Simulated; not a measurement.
System: C₂HO₂, charge 0, doublet. C2HO2 (SMILES O=[C]C=O, doublet).
B3LYP-D3(BJ)/def2-TZVP minimum from the program:
```
C
O 1 1.2508
C 1 1.3885 2 119.55
O 3 1.1520 2 148.82 1 180.00
H 1 1.0969 2 125.21 3 180.00
```
Charge 0, spin multiplicity 2.

Total energies in hartree. Radicals and triplets start from unrestricted determinants; spin-orbit coupling is neglected. Correlated methods leave the cores frozen. No relativity. Where a partner has so few electrons that a lower coupled-cluster level is exact, that level stands in. The UHF reference of C2HO2 (O=[C]C=O, doublet) is spin-contaminated (<S^2> up to 0.10 over the pure value in the sets run).

```tsv
species	HF/cc-pVTZ	CCSD(T)/cc-pVTZ	HF/cc-pVQZ	CCSD(T)/cc-pVQZ	CCSD(T)/cc-pVDZ	CCSDT(Q)/cc-pVDZ
1: C2HO2 (SMILES C([C]=O)=O, doublet)	-226.05835	-226.83758	-226.07549	-226.90597	-226.62002	-226.62397
2: C (triplet)	-37.69157	-37.78076	-37.69331	-37.78654	-37.76038	-37.76071
3: O (triplet)	-74.81176	-74.97396	-74.81729	-74.99357	-74.90995	-74.91013
4: H (doublet)	-0.49981	-0.49981	-0.49995	-0.49995	-0.49928	-0.49928
```

Question: Work out the atomisation energy (electronic, to ground-state atoms) in kJ/mol: take Hartree-Fock from cc-pVQZ, extrapolate the CCSD(T) correlation energy as X^-3 (X = 3, 4), and add CCSDT(Q) - CCSD(T) in cc-pVDZ. 1 hartree = 2625.5 kJ/mol.

Answer: 
Species 1: correlation (64·(-0.83048) - 27·(-0.77923))/37 = -0.86788; step -0.00395; E1 = -226.07549 + (-0.86788) + (-0.00395) = -226.94732
Species 2: correlation (64·(-0.09323) - 27·(-0.08919))/37 = -0.09618; step -0.00033; E2 = -37.69331 + (-0.09618) + (-0.00033) = -37.78982
Species 3: correlation (64·(-0.17628) - 27·(-0.16220))/37 = -0.18655; step -0.00018; E3 = -74.81729 + (-0.18655) + (-0.00018) = -75.00402
Species 4: correlation (64·(0.00000) - 27·(0.00000))/37 = 0.00000; step +0.00000; E4 = -0.49995 + (0.00000) + (+0.00000) = -0.49995
-1·E1 +2·E2 +2·E3 +1·E4 = 0.85969 hartree = 2257.1 kJ/mol.
